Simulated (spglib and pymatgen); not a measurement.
Simulated powder pattern, Cu Kα, λ = 1.54184 Å (kinematic, ideal powder, no thermal factors, no anomalous dispersion; the 14 strongest lines at most, above 1 %, up to 2θ = 90°):

```tsv
2θ (°)	I/Imax (%)
17.23	100
18.02	45
23.91	50
31.72	43
31.93	15
33.13	28
33.25	19
34.40	28
36.51	46
37.68	33
39.46	26
41.61	15
47.03	15
56.42	15
```

Question: To which candidate does the pattern belong?
A. NaBH4O4, P2₁/c (No. 14), a = 6.0751 Å, b = 10.2921 Å, c = 5.8416 Å, α = γ = 90.00°, β = 112.68°
B. Na3Sc2(BO3)3, R-3c, hexagonal axes (No. 167), a = b = 8.6931 Å, c = 20.1005 Å, α = β = 90.00°, γ = 120.00°
C. Na3Ca(BO2)5, P-1 (No. 2), a = 7.2535 Å, b = 7.4840 Å, c = 9.7027 Å, α = 69.55°, β = 80.60°, γ = 61.33°
D. NaH4BrO2, P2₁/c (No. 14), a = 6.6437 Å, b = 10.4712 Å, c = 6.8005 Å, α = γ = 90.00°, β = 113.45°

Answer: A, NaBH4O4, P2₁/c (No. 14), a = 6.0751 Å, b = 10.2921 Å, c = 5.8416 Å, α = γ = 90.00°, β = 112.68°

Other candidates: NaH4BrO2, DFT-relaxed, Materials Project mp-23674; Na3Ca(BO2)5, DFT-relaxed, Materials Project mp-614628; Na3Sc2(BO3)3, DFT-relaxed, Materials Project mp-561018.

The structure is the DFT-relaxed one (GGA, GGA+U or r2SCAN) of Materials Project entry mp-707419. Worked out with spglib and pymatgen to 0.01 Å.
